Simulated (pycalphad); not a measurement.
All values are pycalphad results on the COST 507 light-alloy database (1999) (1 atm), not direct measurements. These are 1990s assessments: newer ones move some temperatures and phases. Not assessed as a whole: an extrapolation from subsystems, which can miss ternary compounds. Phase fractions are per mole of atoms. Kinetics are ignored, which matters at the lower temperatures.

Problem. Give the equilibrium state of Al-1.65Cu-0.93Li-1.04Mg (at.%) at 460 K.

Solution. FCC_A1, fraction 0.938, with 0.02 Cu, 0.35 Li, 0.27 Mg at.%; SPHASE, fraction 0.031, with 25.0 Cu, no Li, 25.0 Mg at.%; ALCULI_T1, fraction 0.021, with 25.0 Cu, 25.0 Li, no Mg at.%; ALCULI_TB, fraction 0.010, with 32.0 Cu, 8.0 Li, no Mg at.%.

Problem. Give the equilibrium state of Al-1.65Cu-0.93Li-1.04Mg (at.%) at 420 K.

Solution. FCC_A1, fraction 0.934, with 0.01 Cu, 0.19 Li, 0.16 Mg at.%; SPHASE, fraction 0.036, with 25.0 Cu, no Li, 25.0 Mg at.%; ALCULI_T1, fraction 0.030, with 25.0 Cu, 25.0 Li, no Mg at.%.

Database names, with the compositions (at.%) that they take in these runs: ALCULI_TB: Al 60 Cu 32 Li 8; SPHASE: Al 50 Cu 25 Mg 25; ALCULI_T1: Al 50 Cu 25 Li 25. FCC_A1 is fcc. An entry "none" or "no" means that the model of the phase leaves that element out.
